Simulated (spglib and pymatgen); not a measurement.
This cell was written in a non-standard basis with a shifted origin.

```yaml
crystal:
  lattice:
    - [-7.84578, -9.02833, -7.63958]
    - [-2.97550, 5.59021, 2.55019]
    - [6.24292, 3.52629, -0.44581]
  atoms:
    - { symbol: Br, position: [0.96344, 0.38914, 0.63378] }
    - { symbol: Br, position: [0.63634, 0.52618, 0.96660] }
    - { symbol: Br, position: [0.64537, 0.07107, 0.64506] }
    - { symbol: Br, position: [0.30304, 0.19288, 0.98241] }
    - { symbol: Br, position: [0.31602, 0.74172, 0.66829] }
    - { symbol: Br, position: [0.98545, 0.87529, 0.99812] }
    - { symbol: Hg, position: [0.97494, 0.62722, 0.31571] }
    - { symbol: Hg, position: [0.30827, 0.93973, 0.31571] }
    - { symbol: Hg, position: [0.64161, 0.33092, 0.31571] }
```

**Question.** Determine the space group and list the independent atoms.

**Answer.** Trigonal, point group 3, Pearson symbol hP9; the primitive cell holds 9 atoms. Sites, in one of the equivalent choices of origin:

Space group P3 (No. 143); a = b = 7.1838 Å, c = 6.8270 Å, α = β = 90.00°, γ = 120.00°

```
atom  site  symmetry       x       y       z
----  ----  --------  ------  ------  ------
Hg      1b       3..  0.3333  0.6667  0.5092
Hg      1a       3..  0.0000  0.0000  0.4722
Hg      1c       3..  0.6667  0.3333  0.4514
Br      3d         1  0.0115  0.3411  0.2456
Br      3d         1  0.3386  0.3281  0.7098
```

The structure is the DFT-relaxed one (GGA, GGA+U or r2SCAN) of Materials Project entry mp-571558. (spglib and pymatgen; tolerance 0.01 Å.)
